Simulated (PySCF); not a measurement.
PySCF input for Ga(H)(Me)(vinyl) (C3H7Ga), SMILES [CH3][GaH][CH]=C, r2SCAN/def2-TZVP. Geometry: r2SCAN-D4/def2-SVP. The structure was generated by enumeration; whether it is a known compound was not checked. One conformer was computed; it need not be the lowest.

```python
import numpy as np
from pyscf import gto, scf, dft, lo
from pyscf.data import radii
from pyscf.prop.polarizability import rks as pol

mol = gto.M(
    atom='''
    Ga   -0.30442167   -0.33718621    0.00000000
    H    -1.87077176   -0.19952973   -0.00000001
    C     0.55943018   -2.09985788   -0.00000000
    H     0.24080482   -2.67944516    0.88282639
    H     0.24080483   -2.67944515   -0.88282639
    H     1.65829510   -2.04285425   -0.00000000
    C     0.69329420    1.34218979   -0.00000000
    C     0.05324183    2.52616387   -0.00000000
    H     1.79338537    1.36565637    0.00000001
    H     0.58227460    3.48979686    0.00000001
    H    -1.04351846    2.58761881   -0.00000001
    ''',
    basis='def2-TZVP',
    charge=0,
    spin=0,
    symmetry=True,
    max_memory=1600,
    verbose=4,
)
mf = dft.RKS(mol, xc='r2scan').density_fit(auxbasis='def2-universal-jkfit')
mf.grids.level = 4
mf.conv_tol = 1e-10
mf.max_cycle = 100
mf.kernel()
mf.analyze()

# [left out here: the lines that compute and print the populations, bond orders and multipoles]
```

Program output:

```
PySCF version 2.14.0

[INPUT] verbose = 4
[INPUT] num. atoms = 11
[INPUT] num. electrons = 56
[INPUT] charge = 0
[INPUT] spin (= nelec alpha-beta = 2S) = 0
[INPUT] symmetry True subgroup None
[INPUT] Mole.unit = angstrom
[INPUT] Symbol           X                Y                Z      unit          X                Y                Z       unit  Magmom
[INPUT]  1 Ga    -0.304421670000  -0.337186210000   0.000000000000 AA   -0.575273582683  -0.637189589880   0.000000000000 Bohr   0.0
[INPUT]  2 H     -1.870771760000  -0.199529730000  -0.000000010000 AA   -3.535246267971  -0.377056543408  -0.000000018897 Bohr   0.0
[INPUT]  3 C      0.559430180000  -2.099857880000   0.000000000000 AA    1.057169826016  -3.968156293710   0.000000000000 Bohr   0.0
[INPUT]  4 H      0.240804820000  -2.679445160000   0.882826390000 AA    0.455055159275  -5.063417518191   1.668300092638 Bohr   0.0
[INPUT]  5 H      0.240804830000  -2.679445150000  -0.882826390000 AA    0.455055178172  -5.063417499294  -1.668300092638 Bohr   0.0
[INPUT]  6 H      1.658295100000  -2.042854250000   0.000000000000 AA    3.133723572708  -3.860435044904   0.000000000000 Bohr   0.0
[INPUT]  7 C      0.693294200000   1.342189790000   0.000000000000 AA    1.310136161749   2.536371110287   0.000000000000 Bohr   0.0
[INPUT]  8 C      0.053241830000   2.526163870000   0.000000000000 AA    0.100612477071   4.773757860071   0.000000000000 Bohr   0.0
[INPUT]  9 H      1.793385370000   1.365656370000   0.000000010000 AA    3.389007185102   2.580716519568   0.000000018897 Bohr   0.0
[INPUT] 10 H      0.582274600000   3.489796860000   0.000000010000 AA    1.100339523291   6.594760295767   0.000000018897 Bohr   0.0
[INPUT] 11 H     -1.043518460000   2.587618810000  -0.000000010000 AA   -1.971964095328   4.889890865673  -0.000000018897 Bohr   0.0

nuclear repulsion = 238.238837290285
point group symmetry = Cs
symmetry origin: [-3.37451190e-10 -2.69960873e-09 -1.17273236e-18]
symmetry axis x: [ 1.00000000e+00 -1.14934906e-09  2.57685619e-09]
symmetry axis y: [-1.14934906e-09 -1.00000000e+00 -1.35626007e-10]
symmetry axis z: [-2.57685619e-09 -1.35625850e-10  1.00000000e+00]
num. orbitals of irrep A' = 126
num. orbitals of irrep A" = 57
number of shells = 77
number of NR pGTOs = 294
number of NR cGTOs = 183
basis = def2-TZVP
ecp = {}


[settings echo left out]
init E= -2042.73090652366
HOMO (A') = -0.314537322224859  LUMO (A") = -0.125870128651575  gap/eV = 5.13390
cycle= 1 E= -2043.16646484959  delta_E= -0.436  |g|= 0.994  |ddm|= 2.44
HOMO (A") = -0.181435646634543  LUMO (A") = -0.0615172160323256  gap/eV = 3.26315
cycle= 2 E= -2042.97573283242  delta_E= 0.191  |g|= 1.52  |ddm|= 1.43
HOMO (A') = -0.243393120168876  LUMO (A") = -0.0724760209130517  gap/eV = 4.65089
cycle= 3 E= -2043.3012447757  delta_E= -0.326  |g|= 0.058  |ddm|= 0.944
HOMO (A') = -0.249605701000559  LUMO (A") = -0.0764908929891837  gap/eV = 4.71069
cycle= 4 E= -2043.30185784805  delta_E= -0.000613  |g|= 0.0419  |ddm|= 0.0973
HOMO (A') = -0.247568318031396  LUMO (A") = -0.0761965296833029  gap/eV = 4.66326
cycle= 5 E= -2043.30226798521  delta_E= -0.00041  |g|= 0.0178  |ddm|= 0.038
HOMO (A') = -0.248160476586057  LUMO (A") = -0.0757433324275194  gap/eV = 4.69171
cycle= 6 E= -2043.30235503864  delta_E= -8.71e-05  |g|= 0.00532  |ddm|= 0.0155
HOMO (A') = -0.248032825031807  LUMO (A") = -0.0756532522656004  gap/eV = 4.69069
cycle= 7 E= -2043.30236276737  delta_E= -7.73e-06  |g|= 0.00123  |ddm|= 0.00448
HOMO (A') = -0.248091565772409  LUMO (A") = -0.0757196233635495  gap/eV = 4.69048
cycle= 8 E= -2043.30236317989  delta_E= -4.13e-07  |g|= 0.00021  |ddm|= 0.00125
HOMO (A') = -0.248084406822268  LUMO (A") = -0.0757135973561507  gap/eV = 4.69045
cycle= 9 E= -2043.30236319385  delta_E= -1.4e-08  |g|= 7.57e-05  |ddm|= 0.00034
HOMO (A') = -0.248093712344612  LUMO (A") = -0.0757196064697787  gap/eV = 4.69054
cycle= 10 E= -2043.30236319512  delta_E= -1.27e-09  |g|= 1.66e-05  |ddm|= 6.51e-05
HOMO (A') = -0.248093269238196  LUMO (A") = -0.075718715822048  gap/eV = 4.69055
cycle= 11 E= -2043.30236319519  delta_E= -7e-11  |g|= 3.07e-06  |ddm|= 1.74e-05
HOMO (A') = -0.248092738024535  LUMO (A") = -0.0757185215680964  gap/eV = 4.69054
Extra cycle  E= -2043.30236319517  delta_E= 1.86e-11  |g|= 4.19e-06  |ddm|= 7.31e-06
converged SCF energy = -2043.30236319517
**** SCF Summaries ****
Total Energy =                       -2043.302363195171665
Nuclear Repulsion Energy =             238.238837290284835
One-electron Energy =                -3316.891099370007396
Two-electron Energy =                 1035.349898884550839
Two-electron Coulomb Energy =         1129.174947156625421
DFT Exchange-Correlation Energy =      -93.825048272074582
HOMO-LUMO gap [eV] =                     4.690541343891195
Wave-function symmetry = A'
occupancy for each irrep:     A'   A"
                              22    6
**** MO energy ****
MO #1 (A' #1), energy= -371.964805130342 occ= 2
MO #2 (A' #2), energy= -45.7123246189683 occ= 2
[...]
pop of  0 Ga 5px          0.00862
pop of  0 Ga 5py          0.00736
pop of  0 Ga 5pz          0.00122
pop of  0 Ga 6px          0.00017
pop of  0 Ga 6py          0.00009
pop of  0 Ga 6pz          0.00008
pop of  0 Ga 3dxy         1.99697
pop of  0 Ga 3dyz         1.99843
pop of  0 Ga 3dz^2        1.99684
pop of  0 Ga 3dxz         1.99856
pop of  0 Ga 3dx2-y2      1.99681
pop of  0 Ga 4dxy         0.00180
pop of  0 Ga 4dyz         0.00133
pop of  0 Ga 4dz^2        0.00074
pop of  0 Ga 4dxz         0.00056
pop of  0 Ga 4dx2-y2      0.00186
pop of  0 Ga 5dxy         0.00064
pop of  0 Ga 5dyz         0.00092
pop of  0 Ga 5dz^2        0.00059
pop of  0 Ga 5dxz         0.00058
pop of  0 Ga 5dx2-y2      0.00060
pop of  0 Ga 6dxy         0.00050
pop of  0 Ga 6dyz         0.00020
pop of  0 Ga 6dz^2        0.00008
pop of  0 Ga 6dxz         0.00006
pop of  0 Ga 6dx2-y2      0.00073
pop of  0 Ga 4f-3         0.00010
pop of  0 Ga 4f-2         0.00000
pop of  0 Ga 4f-1         0.00005
pop of  0 Ga 4f+0         0.00011
pop of  0 Ga 4f+1         0.00008
pop of  0 Ga 4f+2         0.00009
pop of  0 Ga 4f+3         0.00077
pop of  1 H 1s            1.09008
pop of  1 H 2s            0.00145
pop of  1 H 3s            0.00048
pop of  1 H 2px           0.00174
pop of  1 H 2py           0.00011
pop of  1 H 2pz           0.00009
pop of  2 C 1s            1.99991
pop of  2 C 2s            1.08735
pop of  2 C 3s            0.00128
pop of  2 C 4s            0.00261
pop of  2 C 5s            0.00020
pop of  2 C 2px           1.14151
pop of  2 C 2py           1.22461
pop of  2 C 2pz           1.11696
pop of  2 C 3px           0.00134
pop of  2 C 3py           0.00193
pop of  2 C 3pz           0.00064
pop of  2 C 4px           0.00049
pop of  2 C 4py           0.00026
pop of  2 C 4pz           0.00009
pop of  2 C 3dxy          0.00033
pop of  2 C 3dyz          0.00052
pop of  2 C 3dz^2         0.00059
pop of  2 C 3dxz          0.00050
pop of  2 C 3dx2-y2       0.00054
pop of  2 C 4dxy          0.00011
pop of  2 C 4dyz          0.00040
pop of  2 C 4dz^2         0.00012
pop of  2 C 4dxz          0.00002
pop of  2 C 4dx2-y2       0.00031
pop of  2 C 4f-3          0.00001
pop of  2 C 4f-2          0.00001
pop of  2 C 4f-1          0.00081
pop of  2 C 4f+0          0.00000
pop of  2 C 4f+1          0.00042
pop of  2 C 4f+2          0.00001
pop of  2 C 4f+3          0.00066
pop of  3 H 1s            0.86136
pop of  3 H 2s            0.00383
pop of  3 H 3s            0.00201
pop of  3 H 2px           0.00016
pop of  3 H 2py           0.00043
pop of  3 H 2pz           0.00039
pop of  4 H 1s            0.86136
pop of  4 H 2s            0.00383
pop of  4 H 3s            0.00201
pop of  4 H 2px           0.00016
pop of  4 H 2py           0.00043
pop of  4 H 2pz           0.00039
pop of  5 H 1s            0.87111
pop of  5 H 2s            0.00414
pop of  5 H 3s            0.00206
pop of  5 H 2px           0.00058
pop of  5 H 2py           0.00027
pop of  5 H 2pz           0.00007
pop of  6 C 1s            1.99991
pop of  6 C 2s            1.08249
pop of  6 C 3s            0.00215
pop of  6 C 4s            0.00159
pop of  6 C 5s            0.00019
pop of  6 C 2px           1.11323
pop of  6 C 2py           1.15034
pop of  6 C 2pz           0.95440
pop of  6 C 3px           0.00247
pop of  6 C 3py           0.00292
pop of  6 C 3pz           0.00196
pop of  6 C 4px           0.00057
pop of  6 C 4py           0.00086
pop of  6 C 4pz           0.00009
pop of  6 C 3dxy          0.00111
pop of  6 C 3dyz          0.00044
pop of  6 C 3dz^2         0.00180
pop of  6 C 3dxz          0.00027
pop of  6 C 3dx2-y2       0.00071
pop of  6 C 4dxy          0.00027
pop of  6 C 4dyz          0.00011
pop of  6 C 4dz^2         0.00008
pop of  6 C 4dxz          0.00001
pop of  6 C 4dx2-y2       0.00054
pop of  6 C 4f-3          0.00006
pop of  6 C 4f-2          0.00001
pop of  6 C 4f-1          0.00035
pop of  6 C 4f+0          0.00021
pop of  6 C 4f+1          0.00038
pop of  6 C 4f+2          0.00001
pop of  6 C 4f+3          0.00102
pop of  7 C 1s            1.99991
pop of  7 C 2s            1.04437
pop of  7 C 3s            0.00319
pop of  7 C 4s            0.00060
pop of  7 C 5s            0.00007
pop of  7 C 2px           1.10564
pop of  7 C 2py           1.08586
pop of  7 C 2pz           0.94043
pop of  7 C 3px           0.00386
pop of  7 C 3py           0.00392
pop of  7 C 3pz           0.00224
pop of  7 C 4px           0.00041
pop of  7 C 4py           0.00092
pop of  7 C 4pz           0.00023
pop of  7 C 3dxy          0.00149
pop of  7 C 3dyz          0.00042
pop of  7 C 3dz^2         0.00189
pop of  7 C 3dxz          0.00009
pop of  7 C 3dx2-y2       0.00133
pop of  7 C 4dxy          0.00024
pop of  7 C 4dyz          0.00005
pop of  7 C 4dz^2         0.00004
pop of  7 C 4dxz          0.00002
pop of  7 C 4dx2-y2       0.00032
pop of  7 C 4f-3          0.00009
pop of  7 C 4f-2          0.00000
pop of  7 C 4f-1          0.00046
pop of  7 C 4f+0          0.00021
pop of  7 C 4f+1          0.00045
pop of  7 C 4f+2          0.00000
pop of  7 C 4f+3          0.00109
pop of  8 H 1s            0.87726
pop of  8 H 2s            0.00477
pop of  8 H 3s            0.00227
pop of  8 H 2px           0.00072
pop of  8 H 2py           0.00013
pop of  8 H 2pz           0.00026
pop of  9 H 1s            0.87393
pop of  9 H 2s            0.00515
pop of  9 H 3s            0.00244
pop of  9 H 2px           0.00025
pop of  9 H 2py           0.00058
pop of  9 H 2pz           0.00024
pop of  10 H 1s           0.87557
pop of  10 H 2s           0.00492
pop of  10 H 3s           0.00242
pop of  10 H 2px          0.00083
pop of  10 H 2py          0.00004
pop of  10 H 2pz          0.00026
 [note: PySCF takes these on meta-Lowdin orbitals]
 ** Mulliken atomic charges  **
charge of    0Ga =      0.46551
charge of    1H =     -0.09395
charge of    2C =     -0.58454
charge of    3H =      0.13182
charge of    4H =      0.13182
charge of    5H =      0.12177
charge of    6C =     -0.32054
charge of    7C =     -0.19983
charge of    8H =      0.11458
charge of    9H =      0.11741
charge of   10H =      0.11596
Dipole moment(X, Y, Z, Debye):  0.59993,  0.07524,  0.00000
Mulliken charges [ 0.3583 -0.0994 -0.5238  0.1294  0.1294  0.1267 -0.2601 -0.2056  0.1085
  0.111   0.1256] spin [0. 0. 0. 0. 0. 0. 0. 0. 0. 0. 0.]
lowdin charges [ 0.3703 -0.0917 -0.5116  0.1328  0.1328  0.125  -0.3342 -0.1978  0.1351
  0.1152  0.1242] spin [0. 0. 0. 0. 0. 0. 0. 0. 0. 0. 0.]
meta_lowdin charges [ 0.4655 -0.094  -0.5845  0.1318  0.1318  0.1218 -0.3205 -0.1998  0.1146
  0.1174  0.116 ] spin [0. 0. 0. 0. 0. 0. 0. 0. 0. 0. 0.]
IAO charges [ 0.6884 -0.1562 -0.7514  0.1605  0.1605  0.1506 -0.4343 -0.253   0.1443
  0.1469  0.1438] spin [0. 0. 0. 0. 0. 0. 0. 0. 0. 0. 0.]
bond order Ga1-H2: Mayer 0.934, Wiberg (Lowdin) 0.908
bond order Ga1-C3: Mayer 0.975, Wiberg (Lowdin) 1.190
bond order Ga1-H4: Mayer 0.019, Wiberg (Lowdin) 0.102
bond order C3-H4: Mayer 0.948, Wiberg (Lowdin) 0.902
bond order Ga1-H5: Mayer 0.019, Wiberg (Lowdin) 0.102
bond order C3-H5: Mayer 0.948, Wiberg (Lowdin) 0.902
bond order C3-H6: Mayer 0.952, Wiberg (Lowdin) 0.912
bond order Ga1-C7: Mayer 0.971, Wiberg (Lowdin) 1.084
bond order Ga1-C8: Mayer 0.090, Wiberg (Lowdin) 0.312
bond order C7-C8: Mayer 1.895, Wiberg (Lowdin) 2.226
bond order C7-H9: Mayer 0.932, Wiberg (Lowdin) 0.846
bond order C8-H9: Mayer 0.004, Wiberg (Lowdin) 0.119
bond order C7-H10: Mayer 0.007, Wiberg (Lowdin) 0.114
bond order C8-H10: Mayer 0.951, Wiberg (Lowdin) 0.896
bond order C7-H11: Mayer -0.001, Wiberg (Lowdin) 0.111
bond order C8-H11: Mayer 0.951, Wiberg (Lowdin) 0.886
dipole / D [0.5999 0.0752 0.    ] traceless quadrupole (Buckingham) / D A [[-2.2333  0.2444  0.    ]
 [ 0.2444  1.1604 -0.    ]
 [ 0.     -0.      1.0729]]
ESP charges [ 0.79   -0.2633 -0.8252  0.1833  0.1833  0.1764 -0.3634 -0.3607  0.1452
  0.1837  0.1507]
Isotropic polarizability 66.653665545
Polarizability anisotropy 40.0509907546
```

The calculation finished and met its thresholds.
